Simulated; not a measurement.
DFT, PBE, plane waves, the program's default PAW files, spin-polarised: Fe(100) slab of 8 layers, 1x1, C adatom, atoms displaced (Fe8C), unrelaxed, 9 atoms, spin-polarised from a ferromagnetic start (3 μB on Fe). Basis and mesh were picked for this test and aren't claimed converged.

```json
{
  "cell": "2.87, 2.87, 21.63 Å; 90, 90, 90°",
  "distance_to_the_nearest_atom": "2.02 to 2.45 Å",
  "task": "single point",
  "k mesh": "8×8×1",
  "hamiltonian.xc": "pbe",
  "kind_of_files": "paw",
  "scf.occupations.method": "gaussian",
  "scf.occupations.width": "0.05 eV",
  "output.forces": "true",
  "magnetization.spin_polarized": "true",
  "binding of workers (--pin)": "off",
  "k-point pools (--kpoint-pools)": "1",
  "memory maximum (--max-ram)": "8GiB",
  "accuracy": "medium (default)",
  "basis.precision": "auto (default)",
  "basis.xc_grid": "2 (default)",
  "scf.eigensolver.kind": "auto (default)",
  "scf.convergence.dr2_threshold": "1e-07 (default)",
  "scf.lower_state_search": "light (default)",
  "k-points after symmetry (for each spin)": "34",
  "bands_at_the_start": "94",
  "electrons": "132",
  "plane waves at Γ": "3461",
  "cutoff (eV)": "420",
  "FFT grid": "20×20×150",
  "symmetry_operations": "1"
}
```

One run each.

All on 4 threads. Base settings, kept where nothing else is said: scf.mixing.algorithm = auto (default), scf.mixing.preconditioner = auto (default) (scf.mixing.beta, scf.mixing.ndim not set). The settings tried:
- scf.mixing.preconditioner = kerker_dos
- scf.mixing.algorithm = broyden, scf.mixing.beta = 0.7
- scf.mixing.algorithm = anderson, scf.mixing.ndim = 4
- scf.mixing.algorithm = broyden, scf.mixing.preconditioner = none
- scf.mixing.algorithm = broyden, scf.mixing.beta = 0.3
- scf.mixing.algorithm = anderson, scf.mixing.ndim = 1
- scf.mixing.algorithm = broyden, scf.mixing.beta = 1
- scf.mixing.preconditioner = kerker
- scf.mixing.preconditioner = none
- scf.mixing.algorithm = broyden, scf.mixing.preconditioner = kerker
- scf.mixing.algorithm = broyden, scf.mixing.beta = 0.1
- the base settings
- scf.mixing.algorithm = msr1
- scf.mixing.preconditioner = ldos
- scf.mixing.algorithm = anderson, scf.mixing.ndim = 16
- scf.mixing.algorithm = anderson
- scf.mixing.ndim = 4
- scf.mixing.preconditioner = local_kerker
- scf.mixing.algorithm = broyden

Name the extremes by SCF iterations (all cycles of the run, searches included): fewest, most, and any that don't converge.

Fewest SCF iterations (all cycles of the run, searches included), with those close behind: the base settings (16); scf.mixing.algorithm = msr1 (16); scf.mixing.preconditioner = ldos (16); scf.mixing.ndim = 4 (17); scf.mixing.algorithm = broyden, scf.mixing.beta = 0.7 (18). Most among those that reach the base run's result: scf.mixing.algorithm = broyden, scf.mixing.preconditioner = kerker (58); scf.mixing.preconditioner = kerker_dos (55). All converged.

```
setting                                                             SCF iterations (all cycles of the run, searches included)  applications of H to a band        end
------------------------------------------------------------------  ---------------------------------------------------------  ---------------------------  ---------
the base settings                                                                                                          16                       195327  converged
scf.mixing.algorithm = msr1                                                                                                16                       195327  converged
scf.mixing.preconditioner = ldos                                                                                           16                       195327  converged
scf.mixing.ndim = 4                                                                                                        17                       216173  converged
scf.mixing.algorithm = broyden, scf.mixing.beta = 0.7                                                                      18                       219313  converged
scf.mixing.algorithm = broyden, scf.mixing.beta = 1                                                                        20                       249131  converged
scf.mixing.algorithm = anderson, scf.mixing.ndim = 4                                                                       21                       229940  converged
scf.mixing.algorithm = anderson, scf.mixing.ndim = 16                                                                      22                       234002  converged
scf.mixing.algorithm = broyden                                                                                             23                       258919  converged
scf.mixing.algorithm = anderson                                                                                            23                       253716  converged
scf.mixing.algorithm = broyden, scf.mixing.beta = 0.3                                                                      23                       258919  converged
scf.mixing.preconditioner = local_kerker                                                                                   24                       220534  converged
scf.mixing.algorithm = broyden, scf.mixing.beta = 0.1                                                                      28                       294974  converged
scf.mixing.preconditioner = none                                                                                           29                       270748  converged
scf.mixing.algorithm = broyden, scf.mixing.preconditioner = none                                                           30                       318787  converged
scf.mixing.algorithm = anderson, scf.mixing.ndim = 1                                                                       40                       321165  converged
scf.mixing.preconditioner = kerker                                                                                         44                       404860  converged
scf.mixing.preconditioner = kerker_dos                                                                                     55                       500112  converged
scf.mixing.algorithm = broyden, scf.mixing.preconditioner = kerker                                                         58                       536214  converged
```

6 planned settings were not run, for want of time.

Keys are those of the program.
